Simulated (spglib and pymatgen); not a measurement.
# Ta₃Tl₂Cl₉ structure problem

Space group C2/m (No. 12); a = 10.3351 Å, b = 16.6340 Å, c = 9.5608 Å, α = 90.00°, β = 115.78°, γ = 90.00°

```
atom  site  symmetry       x       y       z
----  ----  --------  ------  ------  ------
Ta      4i         m  0.3873  0.0000  0.1306
Ta      8j         1  0.1326  0.4136  0.1400
Tl      8j         1  0.1102  0.1596  0.3266
Cl      4g         2  0.0000  0.2925  0.0000
Cl      8j         1  0.3046  0.3026  0.3224
Cl      8j         1  0.2929  0.3956  0.0113
Cl      4i         m  0.2440  0.0000  0.2942
Cl      4i         m  0.1799  0.0000  0.6656
Cl      8j         1  0.0242  0.3957  0.3216
```

Primitive lattice vectors (Å):
```
 5.1676  -8.3170   0.0000
 5.1676   8.3170   0.0000
-4.1585   0.0000   8.6090
```

Compute the reciprocal basis b1, b2, b3 (a_i·b_j = 2π δ_ij).

rows in 1/Å:
```
 0.6079  -0.3777   0.2937
 0.6079   0.3777   0.2937
 0.0000   0.0000   0.7298
```

Zone volume 0.3352 Å⁻³.

Reduce the Γ-centred 4×4×4 Monkhorst–Pack mesh by symmetry and time reversal: how many points are left?

24 of 64.

Structure: Materials Project mp-1208444, relaxed with DFT. By spglib and pymatgen, symprec 0.01 Å.
